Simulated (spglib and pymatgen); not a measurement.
A powder of Ce(ZnAu₂)₂ is tetragonal.

Simulated powder pattern, Fe Kα, λ = 1.93735 Å (kinematic, ideal powder, no thermal factors, no anomalous dispersion; the 18 strongest lines at most, above 1 %, up to 2θ = 90°):

| 2θ (°) | I/Imax (%) |
|---|---|
| 22.54 | 3.9 |
| 26.34 | 13 |
| 32.08 | 38 |
| 41.98 | 72 |
| 42.50 | 47 |
| 46.01 | 76 |
| 48.63 | 27 |
| 51.82 | 8.2 |
| 53.80 | 100 |
| 54.23 | 64 |
| 64.03 | 29 |
| 64.42 | 24 |
| 67.10 | 10 |
| 71.78 | 10 |
| 77.41 | 13 |
| 86.26 | 29 |
| 87.13 | 30 |
| 89.59 | 2.8 |

**Question.** Index the lines and give the lattice centring and cell parameters.

**Answer.** Centring I, a = b = 7.0106 Å, c = 5.3454 Å, α = β = γ = 90.00°. Lines: 22.54° (110), 26.34° (101), 32.08° (200), 41.98° (211), 42.50° (002), 46.01° (220), 48.63° (112), 51.82° (310), 53.80° (301), 54.23° (202), 64.03° (321), 64.42° (222), 67.10° (400), 71.78° (330), 77.41° (213), 86.26° (303), 87.13° (332), 89.59° (510). The structure behind the pattern has space group I4/mmm (No. 139); the lines alone need not fix it.

Structure: Materials Project mp-1077954, relaxed with DFT. Analysis: spglib and pymatgen, 0.01 Å.
